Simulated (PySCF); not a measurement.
Gas-phase reaction: 3 H₃SiNH₂ + HSiNH₂ ⇌ 2 SiH₂(NH₂)₂ + Si₂H₆

Method: PySCF energies plus ideal-gas RRHO corrections (1 bar). † marks an energy on the PBE0/def2-TZVP geometry and frequencies; other levels use their own. CCSD(T) freezes the core. 6-31G* has spherical d functions here. All species are closed-shell singlets. B3LYP is the form with VWN-RPA correlation. No R ln 2 is added for the mirror-image form of SiH₂(NH₂)₂. H₃SiNH₂, HSiNH₂, SiH₂(NH₂)₂: computed as isolated molecules; such fragments, hydroxides, amides, oligomers or adducts are transient or little studied in the gas. CCSD(T) isn't extrapolated to the basis-set limit; its ΔH°(298 K) is -166.4 kJ in def2-SVP and -188.7 kJ in def2-TZVPP. The harmonic model lacks anharmonicity and excited electronic states, which grow with temperature; levels with a mode under 35 cm⁻¹ are left out. Internal rotation in H₃SiNH₂, HSiNH₂, SiH₂(NH₂)₂, Si₂H₆ is treated as a harmonic vibration of one conformer, which makes the entropy rough.

ΔH° and ΔS° at 298 K: B3LYP/6-31G* -170 kJ, -184 J/K; BLYP/def2-TZVP† -158 kJ, -185 J/K; CCSD(T)/def2-SVP† -166 kJ, -185 J/K; HF/6-31G* -171 kJ, -190 J/K.

With the heat capacities included, give log10 K (1 bar) at 500, 600, 1000, 1400, 2000 K from B3LYP/6-31G*, BLYP/def2-TZVP†, CCSD(T)/def2-SVP†, HF/6-31G*.


```json
[
 {"T (K)": "500", "B3LYP/6-31G*": "8.3", "BLYP/def2-TZVP†": "7.0", "CCSD(T)/def2-SVP†": "7.8", "HF/6-31G*": "8.0"},
 {"T (K)": "600", "B3LYP/6-31G*": "5.4", "BLYP/def2-TZVP†": "4.3", "CCSD(T)/def2-SVP†": "5.0", "HF/6-31G*": "5.1"},
 {"T (K)": "1000", "B3LYP/6-31G*": "-0.3", "BLYP/def2-TZVP†": "-0.9", "CCSD(T)/def2-SVP†": "-0.5", "HF/6-31G*": "-0.6"},
 {"T (K)": "1400", "B3LYP/6-31G*": "-2.6", "BLYP/def2-TZVP†": "-3.1", "CCSD(T)/def2-SVP†": "-2.8", "HF/6-31G*": "-2.9"},
 {"T (K)": "2000", "B3LYP/6-31G*": "-4.2", "BLYP/def2-TZVP†": "-4.6", "CCSD(T)/def2-SVP†": "-4.4", "HF/6-31G*": "-4.6"}
]
```
